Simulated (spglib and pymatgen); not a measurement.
Total pair distribution g(r) of the ideal crystal, all pairs weighted alike, broadened by a Gaussian of σ = 0.08 Å:

```json
[
 {"r (Å)": "1.8", "g(r)": "0.00"},
 {"r (Å)": "1.9", "g(r)": "0.01"},
 {"r (Å)": "2.0", "g(r)": "0.18"},
 {"r (Å)": "2.1", "g(r)": "1.35"},
 {"r (Å)": "2.2", "g(r)": "2.51"},
 {"r (Å)": "2.3", "g(r)": "2.52"},
 {"r (Å)": "2.4", "g(r)": "2.60"},
 {"r (Å)": "2.5", "g(r)": "0.87"},
 {"r (Å)": "2.6", "g(r)": "0.25"},
 {"r (Å)": "2.7", "g(r)": "0.24"},
 {"r (Å)": "2.8", "g(r)": "0.09"},
 {"r (Å)": "2.9", "g(r)": "0.28"},
 {"r (Å)": "3.0", "g(r)": "0.99"},
 {"r (Å)": "3.1", "g(r)": "1.48"},
 {"r (Å)": "3.2", "g(r)": "1.87"},
 {"r (Å)": "3.3", "g(r)": "2.10"},
 {"r (Å)": "3.4", "g(r)": "1.04"},
 {"r (Å)": "3.5", "g(r)": "0.39"},
 {"r (Å)": "3.6", "g(r)": "1.07"},
 {"r (Å)": "3.7", "g(r)": "2.20"},
 {"r (Å)": "3.8", "g(r)": "1.56"},
 {"r (Å)": "3.9", "g(r)": "0.78"},
 {"r (Å)": "4.0", "g(r)": "0.70"},
 {"r (Å)": "4.1", "g(r)": "0.84"},
 {"r (Å)": "4.2", "g(r)": "1.00"},
 {"r (Å)": "4.3", "g(r)": "0.48"},
 {"r (Å)": "4.4", "g(r)": "0.40"},
 {"r (Å)": "4.5", "g(r)": "0.94"},
 {"r (Å)": "4.6", "g(r)": "0.91"},
 {"r (Å)": "4.7", "g(r)": "0.61"},
 {"r (Å)": "4.8", "g(r)": "0.48"},
 {"r (Å)": "4.9", "g(r)": "0.44"},
 {"r (Å)": "5.0", "g(r)": "0.58"},
 {"r (Å)": "5.1", "g(r)": "1.07"},
 {"r (Å)": "5.2", "g(r)": "1.50"},
 {"r (Å)": "5.3", "g(r)": "1.54"},
 {"r (Å)": "5.4", "g(r)": "1.40"},
 {"r (Å)": "5.5", "g(r)": "1.61"},
 {"r (Å)": "5.6", "g(r)": "1.67"},
 {"r (Å)": "5.7", "g(r)": "1.49"},
 {"r (Å)": "5.8", "g(r)": "0.83"},
 {"r (Å)": "5.9", "g(r)": "0.64"},
 {"r (Å)": "6.0", "g(r)": "0.87"}
]
```

Pick the candidate that matches the pair distribution.
(A) Cu3AsS4, P-43m (No. 215), a = b = c = 5.2592 Å, α = β = γ = 90.00°
(B) FeAsS, P2₁/c (No. 14), a = 5.6927 Å, b = 5.6389 Å, c = 5.7118 Å, α = γ = 90.00°, β = 111.67°
(C) Ti2FeS4, C2/m (No. 12), a = 12.8506 Å, b = 3.3622 Å, c = 5.9079 Å, α = γ = 90.00°, β = 116.87°
(D) LaAsS, Pnma (No. 62), a = 17.7883 Å, b = 3.9773 Å, c = 4.0749 Å, α = β = γ = 90.00°

B, FeAsS, P2₁/c (No. 14), a = 5.6927 Å, b = 5.6389 Å, c = 5.7118 Å, α = γ = 90.00°, β = 111.67°

Other candidates: Cu3AsS4, DFT-relaxed, Materials Project mp-20545; LaAsS, DFT-relaxed, Materials Project mp-1103471; Ti2FeS4, DFT-relaxed, Materials Project mp-9942.

Structure: Materials Project mp-561511, relaxed with DFT. Analysis: spglib and pymatgen, 0.01 Å.
